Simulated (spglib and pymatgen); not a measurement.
## Tm(AlC)3 in P6₃/mmc

Space group P6₃/mmc (No. 194); a = 3.3956 Å, b = 3.3956 Å, c = 17.1126 Å, α = 90.00°, β = 90.00°, γ = 120.00°

| atom | site | symmetry | x | y | z |
|---|---|---|---|---|---|
| Tm | 2a | -3m. | 0.0000 | 0.0000 | 0.0000 |
| Al | 4f | 3m. | 0.3333 | 0.6667 | 0.1331 |
| Al | 2d | -6m2 | 0.6667 | 0.3333 | 0.2500 |
| C | 4f | 3m. | 0.6667 | 0.3333 | 0.0915 |
| C | 2c | -6m2 | 0.3333 | 0.6667 | 0.2500 |

Question: Decompose the zone-centre vibrations into irreducible representations and say which are IR or Raman active.

Answer: Point group 6/mmm, 14 atoms in the primitive cell, 42 modes. Γ = 2A1g + 4B1g + 2E1g + 4E2g + 5A2u + 3B2u + 5E1u + 3E2u. Acoustic: A2u + E1u. IR active: 4A2u + 4E1u. Raman active: 2A1g + 2E1g + 4E2g. Silent: 4B1g + 3B2u + 3E2u. (Labels as in phonopy's character tables, standard setting.)

The structure is the DFT-relaxed one (GGA, GGA+U or r2SCAN) of Materials Project entry mp-979041. Analysis: spglib and pymatgen, 0.01 Å.
